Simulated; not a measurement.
Al$_{13}$Cu$_{3}$: finite-temperature simulation (890 K)

System: composition Al13Cu3, cell Al52Cu12, brought to this temperature after a much hotter stage [in the run: it was liquid; mean temperature 930 K (target 890 K); density 3.31 g/cm³].

Computed with PBEsol (plane waves, PAW).

```
Property                                                           Result
-----------------  ------------------------------------------------------
number of atoms                                                        64
time step                                   2.0 fs; target pressure 0 GPa
sampled time       6.0 ps (NVE); in preparation the cell's shape was held
plane-wave cutoff                                                  420 eV
k-points                                       one point, (1/4, 1/4, 1/4)
Fermi-Dirac width                                                0.086 eV
spin                                not polarised; no spin-orbit coupling
```

```yaml
mean_temperature: 930 ± 7 K
mean_pressure: -0.20 ± 0.06 GPa
volume_per_atom: 17.0 Å³
density: 3.31 g/cm³
first peak of g(Al-Al): 2.81 Å, height 2.9
first minimum of g(Al-Al): near 3.8 Å
first peak of g(Al-Cu): 2.51 Å, height 4.0
first minimum of g(Al-Cu): near 3.5 Å
first peak of g(Cu-Cu): 2.57 Å, height 2.2
first minimum of g(Cu-Cu): near 3.3 Å
coordination of Al (bonds up to Al-Al 3.82, Al-Cu 3.54 Å): 13.0 (13-fold 33 %, 12-fold 25 %, 14-fold 23 %)
coordination of Cu (bonds up to Al-Cu 3.54, Cu-Cu 3.30 Å): 10.1 (10-fold 38 %, 11-fold 25 %, 9-fold 23 %)
Al-Al-Cu angle: mean 94°, spread 36°, most frequent near 52°
Cu-Al-Cu angle: mean 102°, spread 32°, most frequent near 104°
Al-Al-Al angle: mean 96°, spread 34°, most frequent near 56°
Al-Cu-Cu angle: mean 94°, spread 34°, most frequent near 56°
state: all species diffuse (liquid)
mean vibrational (phonon) frequency: 5.6 THz
```

The cell was prepared with CHGNet: 80 FIRE steps from the random lattice; melt: 1200 steps of 2.0 fs, 1394 K, NVT (Langevin); cool: 300 steps of 2.0 fs, 1394 to 942 K, NVT (Langevin); cool: 600 steps of 2.0 fs, 942 to 890 K, Langevin with a Berendsen-type barostat every 10 steps; settle: 1200 steps of 2.0 fs, 890 K, Langevin with a Berendsen-type barostat every 10 steps; hold: 300 steps, 890 K, NVT (Langevin) at the mean cell. DFT then ran 330 Langevin steps, with the cell rescaled towards the target pressure between stages. The atoms began on random sites, so units and networks may differ from a laboratory melt's. On the run's last frame a denser k-mesh moved the forces by 0.075 eV/Å rms, the static pressure by 0.11 GPa and the free energy by 17 meV/atom, which is about how far such values are converged. Warnings of the run: stress scf threshold loose, symmetry auto disabled.

The run lasts picoseconds, in a cell of about a nanometre.

The run took around 14 core-hours (rough).
